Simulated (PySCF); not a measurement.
Computed with PBE-D3(BJ)/def2-TZVP // CAM-B3LYP-D3(BJ)/def2-TZVP run with PySCF. Gas-phase values, no solvent. One relaxed conformer stands for a flexible species; it need not be the lowest. Excitations are Tamm–Dancoff values on a coarser integration grid. The basis has no diffuse functions, so Rydberg states are missing or too high.

Reference species (SMILES): `O/C(=C\C#N)C` (neutral, multiplicity 1).

The S1 oscillator strength is 0.000, the HOMO is -6.20 eV and the S1–T1 gap (TDA) is 1.90 eV.

Changed species: `C=C(O)CC#N`.

Question: Give the shifts of the S1 oscillator strength, HOMO and S1–T1 gap (TDA).

Answer: the S1 oscillator strength hardly moves; the HOMO rises by 0.07 eV, to -6.13 eV; the S1–T1 gap (TDA) drops by 0.57 eV, to 1.33 eV.
